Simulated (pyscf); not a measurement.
•H₂Si–Cl + H₂O → HO–SiH₂–Cl + H• (substitution at O; doublet surface; H–O broken, O–Si formed). Structures and frequencies: ωB97X-D3(BJ)/def2-SVP in PySCF. Correlated levels are frozen-core, on RHF or UHF. ΔMP2 is the change of the MP2 total energy from the triple- to the quadruple-zeta basis. Energies in kcal/mol from the separated reactants.

| level | barrier | reaction energy |
|---|---|---|
| B3LYP-D3(BJ)/def2-TZVP | 22.0 | -5.5 |
| PBE0-D3(BJ)/def2-TZVP | 20.8 | -6.5 |
| ωB97M-D3(BJ)/def2-TZVP | 22.2 | -9.0 |
| HF/def2-TZVP | 40.6 | -12.2 |
| CCSD/def2-TZVPP | 28.5 | -5.9 |
| CCSD(T)/def2-TZVPP | [?] | -6.5 |
| CCSD(T)/def2-TZVPP + ΔMP2(QZVPP) | [?] | [?] |

Some entries are withheld; supply them.


- CCSD(T)/def2-TZVPP, barrier: 26.0
- CCSD(T)/def2-TZVPP + ΔMP2(QZVPP), barrier: 25.9
- CCSD(T)/def2-TZVPP + ΔMP2(QZVPP), reaction energy: -6.6

Of the functionals in the table, ωB97M-D3(BJ) is closest to CCSD(T)/def2-TZVPP + ΔMP2(QZVPP) in the barrier (3.7 kcal/mol apart) and PBE0-D3(BJ) least close (5.0 kcal/mol); that level has limits of its own. At the saddle there is also a short H–Si contact that neither side keeps. The same reactants have a lower exit, to HO–SiH₂• + HCl (barrier +13.0 kcal/mol at ωB97M-D3(BJ), against +22.2 kcal/mol here). This is the saddle that the search found; another between the same sides may lie lower. The angle at the attacked O is 56° (front-side attack). The CCSD(T) − MP2 part came from the unnamed code, without density fitting, on the same reference.
